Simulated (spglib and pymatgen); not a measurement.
Total pair distribution g(r) of the ideal crystal, all pairs weighted alike, broadened by a Gaussian of σ = 0.08 Å:

(r (Å), g(r)): (1.1, 0.00); (1.2, 0.01); (1.3, 0.35); (1.4, 2.40); (1.5, 3.68); (1.6, 1.25); (1.7, 0.09); (1.8, 0.00); (1.9, 0.06); (2.0, 0.63); (2.1, 1.44); (2.2, 0.74); (2.3, 0.74); (2.4, 2.09); (2.5, 1.37); (2.6, 0.25); (2.7, 0.47); (2.8, 1.04); (2.9, 0.75); (3.0, 0.42); (3.1, 0.67); (3.2, 0.33); (3.3, 0.21); (3.4, 0.94); (3.5, 1.41); (3.6, 1.40); (3.7, 1.74); (3.8, 1.78); (3.9, 0.97); (4.0, 0.29); (4.1, 0.68); (4.2, 1.38); (4.3, 1.47); (4.4, 0.93); (4.5, 0.52); (4.6, 1.10); (4.7, 1.10); (4.8, 0.53); (4.9, 0.57); (5.0, 2.11); (5.1, 2.83); (5.2, 1.50); (5.3, 0.81); (5.4, 0.41); (5.5, 0.46); (5.6, 0.40); (5.7, 0.57); (5.8, 0.86); (5.9, 1.31); (6.0, 1.28)

**Question.** Which structure gives this pair distribution?
(A) TlCr(SO4)2, P321 (No. 150), a = b = 4.9463 Å, c = 8.7105 Å, α = β = 90.00°, γ = 120.00°
(B) ScTl(SO4)2, P321 (No. 150), a = b = 5.0538 Å, c = 8.7431 Å, α = β = 90.00°, γ = 120.00°
(C) AlTl(SO4)2, P321 (No. 150), a = b = 4.9277 Å, c = 8.4975 Å, α = β = 90.00°, γ = 120.00°

**Answer.** B, ScTl(SO4)2, P321 (No. 150), a = b = 5.0538 Å, c = 8.7431 Å, α = β = 90.00°, γ = 120.00°

Other candidates: AlTl(SO4)2, DFT-relaxed, Materials Project mp-1214834; TlCr(SO4)2, DFT-relaxed, Materials Project mp-1208041.

Structure: Materials Project mp-1208994, relaxed with DFT. (spglib and pymatgen; tolerance 0.01 Å.)
